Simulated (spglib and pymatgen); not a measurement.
Space group C2/m (No. 12); a = 9.7673 Å, b = 3.5353 Å, c = 7.0555 Å, α = γ = 90.00°, β = 106.12°

```json
[
 {"atom": "Mg", "site": "2c", "symmetry": "2/m", "x": "0.5000", "y": "0.5000", "z": "0.5000"},
 {"atom": "V", "site": "4i", "symmetry": "m", "x": "0.2213", "y": "0.0000", "z": "0.1766"},
 {"atom": "O", "site": "4i", "symmetry": "m", "x": "0.2131", "y": "0.5000", "z": "0.0826"},
 {"atom": "O", "site": "4i", "symmetry": "m", "x": "0.0762", "y": "0.0000", "z": "0.2596"},
 {"atom": "O", "site": "4i", "symmetry": "m", "x": "0.3669", "y": "0.0000", "z": "0.3769"}
]
```

Question: Decompose the zone-centre vibrations into irreducible representations and say which are IR or Raman active.

Answer: Point group 2/m, 9 atoms in the primitive cell, 27 modes. Γ = 8Ag + 4Bg + 5Au + 10Bu. Acoustic: Au + 2Bu. IR active: 4Au + 8Bu. Raman active: 8Ag + 4Bg. Silent: none. (Labels as in phonopy's character tables, standard setting.)

Question: Which tensor components does the point group allow?

Answer: 
```
Item                                                                                                         Value
------------------------  ----------------------------------------------------------------------------------------
Point group                                                                                                    2/m
Centre of inversion                                                                                            yes
Chiral (Sohncke) group                                                                                          no
Spontaneous polarisation                                                                                 forbidden
Dielectric tensor                                                       4 independent; non-zero ε11, ε22, ε33, ε13
Piezoelectric tensor                                                                                      all zero
Elastic tensor            13 independent; non-zero C11, C12, C13, C15, C22, C23, C25, C33, C35, C44, C46, C55, C66
```

(Cartesian frame: b along y, a along x; Voigt indices.)

Structure: Materials Project mp-504510, relaxed with DFT. Analysis: spglib and pymatgen, 0.01 Å.
